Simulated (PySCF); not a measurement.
Gas-phase reaction: VOF3 + 2 FO ⇌ VF5 + O3

Energies from PySCF (xtb for GFN2), thermal terms from the rigid-rotor harmonic-oscillator model, ideal gas at 1 bar. † marks an energy on the PBE0/def2-TZVP geometry and frequencies; other levels use their own. CCSD(T) freezes the core. Open shells (unrestricted): FO (multiplicity 2); the rest are closed-shell singlets. GFN2 has no spin-polarisation term. Spin-orbit splitting is ignored; it lowers the true energy and changes the entropy of FO. B3LYP is the form with VWN-RPA correlation. CCSD(T) isn't extrapolated to the basis-set limit. Strong static correlation: O3. Warning, large T1 diagnostic: O3, VF5, VOF3 (CCSD(T)/def2-TZVPP†).

```
level                ΔH°(298 K), kJ
-------------------  --------------
B3LYP/def2-TZVP†               -282
CCSD(T)/def2-TZVPP†            -272
GFN2-xTB                       -685
PBE/def2-TZVP†                  ___
PBE0/def2-QZVP†                 ___
PBE0/def2-TZVP                  ___
LDA/def2-TZVP†                 -460
ωB97M-V/def2-TZVP†             -275
ωB97X-V/def2-TZVP†              ___
```

Q: Complete the blanks.

A: 
- PBE/def2-TZVP†, ΔH°(298 K), kJ: -358
- PBE0/def2-QZVP†, ΔH°(298 K), kJ: -295
- PBE0/def2-TZVP, ΔH°(298 K), kJ: -284
- ωB97X-V/def2-TZVP†, ΔH°(298 K), kJ: -268
